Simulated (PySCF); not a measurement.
F₃Si, charge +1, singlet, at a GFN2-xTB geometry (a state made from the parent by changing its charge); B3LYP/6-31G in PySCF.

Here is a job for PySCF.
```python
from pyscf import gto, scf, dft

mol = gto.Mole()
mol.atom = '''
    F     1.53104541   -0.00016081    0.06326706
    Si   -0.00000000   -0.00000000    0.00000000
    F    -0.76719483    1.32641094    0.01220281
    F    -0.76385058   -1.32625012   -0.07546987
'''
mol.basis = '6-31g'
mol.charge = 1
mol.verbose = 4
mol.build()

mf = dft.RKS(mol)
mf.xc = 'b3lyp'
mf.grids.level = 5
mf.kernel()
mf.analyze()
```

Problem. Predict the main parts of the log of this PySCF run.

Solution. 
```
PySCF version 2.14.0

[INPUT] verbose = 4
[INPUT] num. atoms = 4
[INPUT] num. electrons = 40
[INPUT] charge = 1
[INPUT] spin (= nelec alpha-beta = 2S) = 0
[INPUT] symmetry False subgroup None
[INPUT] Mole.unit = angstrom
[INPUT] Symbol           X                Y                Z      unit          X                Y                Z       unit  Magmom
[INPUT]  1 F      1.531045410000  -0.000160810000   0.063267060000 AA    2.893256509172  -0.000303886858   0.119557416106 Bohr   0.0
[INPUT]  2 Si     0.000000000000   0.000000000000   0.000000000000 AA    0.000000000000   0.000000000000   0.000000000000 Bohr   0.0
[INPUT]  3 F     -0.767194830000   1.326410940000   0.012202810000 AA   -1.449788112882   2.506553405227   0.023059968850 Bohr   0.0
[INPUT]  4 F     -0.763850580000  -1.326250120000  -0.075469870000 AA   -1.443468396290  -2.506249499472  -0.142617384957 Bohr   0.0

nuclear repulsion = 178.986606523174
number of shells = 22
number of NR pGTOs = 112
number of NR cGTOs = 40
basis = 6-31g
ecp = {}

******** <class 'pyscf.dft.rks.RKS'> ********
method = RKS
initial guess = minao
damping factor = 0
level_shift factor = 0
DIIS = <class 'pyscf.scf.diis.CDIIS'>
diis_start_cycle = 1
diis_space = 8
diis_damp = 0
SCF conv_tol = 1e-09
SCF conv_tol_grad = None
SCF max_cycles = 50
direct_scf = True
direct_scf_tol = 1e-13
XC library pyscf.dft.libxc version 7.1.2
    S. Lehtola, C. Steigemann, M. J. T. Oliveira, and M. A. L. Marques,  SoftwareX 7, 1–5 (2018)
XC functionals = b3lyp
    P. J. Stephens, F. J. Devlin, C. F. Chabalowski, and M. J. Frisch,  J. Phys. Chem. 98, 11623 (1994)
radial grids:
    Treutler-Ahlrichs [JCP 102, 346 (1995); DOI:10.1063/1.469408] (M4) radial grids

becke partition: Becke, JCP 88, 2547 (1988); DOI:10.1063/1.454033
pruning grids: <function nwchem_prune>
grids dens level: 5
symmetrized grids: False
atomic radii adjust function: <function treutler_atomic_radii_adjust>
small_rho_cutoff = 0
Set gradient conv threshold to 3.16228e-05
Initial guess from minao.
tot grids = 175192
init E= -589.61276356651
  HOMO = -0.535826156928229  LUMO = -0.122113320470846  gap/eV = 11.25770
cycle= 1 E= -588.420133856866  delta_E= 1.19  |g|= 0.896  |ddm|= 2.07
  HOMO = -0.631407551187054  LUMO = -0.388192312327653  gap/eV = 6.61822
cycle= 2 E= -588.144825111149  delta_E= 0.275  |g|= 1.62  |ddm|= 2.39
  HOMO = -0.751696781494453  LUMO = -0.410197318698056  gap/eV = 9.29267
cycle= 3 E= -588.610325861143  delta_E= -0.466  |g|= 0.0417  |ddm|= 1.29
  HOMO = -0.746268683112702  LUMO = -0.397785084298325  gap/eV = 9.48272
cycle= 4 E= -588.610751830992  delta_E= -0.000426  |g|= 0.00305  |ddm|= 0.0672
  HOMO = -0.74654378892227  LUMO = -0.397975720088505  gap/eV = 9.48502
cycle= 5 E= -588.610753400368  delta_E= -1.57e-06  |g|= 0.000519  |ddm|= 0.00332
  HOMO = -0.746553430276841  LUMO = -0.397909569100571  gap/eV = 9.48708
cycle= 6 E= -588.610753465452  delta_E= -6.51e-08  |g|= 1.47e-05  |ddm|= 0.00074
  HOMO = -0.746553595337315  LUMO = -0.397910580894668  gap/eV = 9.48706
cycle= 7 E= -588.610753465513  delta_E= -6.09e-11  |g|= 6.05e-06  |ddm|= 2.09e-05
  HOMO = -0.746553263881917  LUMO = -0.397910371507983  gap/eV = 9.48706
Extra cycle  E= -588.610753465498  delta_E= 1.55e-11  |g|= 1.16e-05  |ddm|= 1.13e-05
converged SCF energy = -588.610753465498
**** SCF Summaries ****
Total Energy =                        -588.610753465497964
Nuclear Repulsion Energy =             178.986606523174316
One-electron Energy =                -1160.798992883688243
Two-electron Energy =                  393.201632895016019
Two-electron Coulomb Energy =          445.345896189243831
DFT Exchange-Correlation Energy =      -52.144263294227798
HOMO-LUMO gap [eV] =                     9.487056327516413
**** MO energy ****
MO #1   energy= -66.6801111379988  occ= 2
MO #2   energy= -25.0504888415135  occ= 2
MO #3   energy= -25.0504846164553  occ= 2
MO #4   energy= -25.0504805605987  occ= 2
MO #5   energy= -5.83509994325796  occ= 2
MO #6   energy= -4.19361702764291  occ= 2
MO #7   energy= -4.19361700233801  occ= 2
MO #8   energy= -4.19291488051597  occ= 2
MO #9   energy= -1.58819466507678  occ= 2
MO #10  energy= -1.55827858743371  occ= 2
MO #11  energy= -1.55827691902978  occ= 2
MO #12  energy= -0.903472856839065 occ= 2
MO #13  energy= -0.835104852732243 occ= 2
MO #14  energy= -0.835104153144679 occ= 2
MO #15  energy= -0.815920267222389 occ= 2
MO #16  energy= -0.770543943435508 occ= 2
MO #17  energy= -0.770543348493544 occ= 2
MO #18  energy= -0.761252866797706 occ= 2
MO #19  energy= -0.761251231622301 occ= 2
MO #20  energy= -0.746553263881917 occ= 2
MO #21  energy= -0.397910371507983 occ= 0
MO #22  energy= -0.369037278338338 occ= 0
MO #23  energy= -0.172819353418427 occ= 0
MO #24  energy= -0.172819171662438 occ= 0
MO #25  energy= -0.0470601654617822 occ= 0
MO #26  energy= -0.0435890254399838 occ= 0
MO #27  energy= 0.0479411469593772 occ= 0
MO #28  energy= 0.0479413272388915 occ= 0
 ** Mulliken pop on meta-lowdin orthogonal AOs  **
 ** Mulliken pop  **
pop of  0 F 1s            1.99997
pop of  0 F 2s            1.84631
pop of  0 F 3s            0.00337
pop of  0 F 2px           1.68586
pop of  0 F 2py           1.89958
pop of  0 F 2pz           1.84841
pop of  0 F 3px           0.00078
pop of  0 F 3py           0.00031
pop of  0 F 3pz           0.00063
pop of  1 Si 1s           2.00000
pop of  1 Si 2s           1.99976
pop of  1 Si 3s           0.68511
pop of  1 Si 4s           0.02933
pop of  1 Si 2px          1.99996
pop of  1 Si 2py          1.99996
pop of  1 Si 2pz          1.99993
pop of  1 Si 3px          0.45834
pop of  1 Si 3py          0.45835
pop of  1 Si 3pz          0.44036
pop of  1 Si 4px          0.03058
pop of  1 Si 4py          0.03059
pop of  1 Si 4pz          0.01202
pop of  2 F 1s            1.99997
pop of  2 F 2s            1.84631
pop of  2 F 3s            0.00337
pop of  2 F 2px           1.84589
pop of  2 F 2py           1.73920
pop of  2 F 2pz           1.84876
pop of  2 F 3px           0.00043
pop of  2 F 3py           0.00066
pop of  2 F 3pz           0.00063
pop of  3 F 1s            1.99997
pop of  3 F 2s            1.84631
pop of  3 F 3s            0.00337
pop of  3 F 2px           1.84636
pop of  3 F 2py           1.73924
pop of  3 F 2pz           1.84826
pop of  3 F 3px           0.00043
pop of  3 F 3py           0.00066
pop of  3 F 3pz           0.00063
 ** Mulliken atomic charges  **
charge of    0F =     -0.28523
charge of    1Si =      1.85570
charge of    2F =     -0.28524
charge of    3F =     -0.28523

WARN: System has nonzero charge 1; the dipole moment is origin-dependent.
Location of origin: [0. 0. 0.]

Dipole moment(X, Y, Z, Debye):  0.00003, -0.00001,  0.00000
```
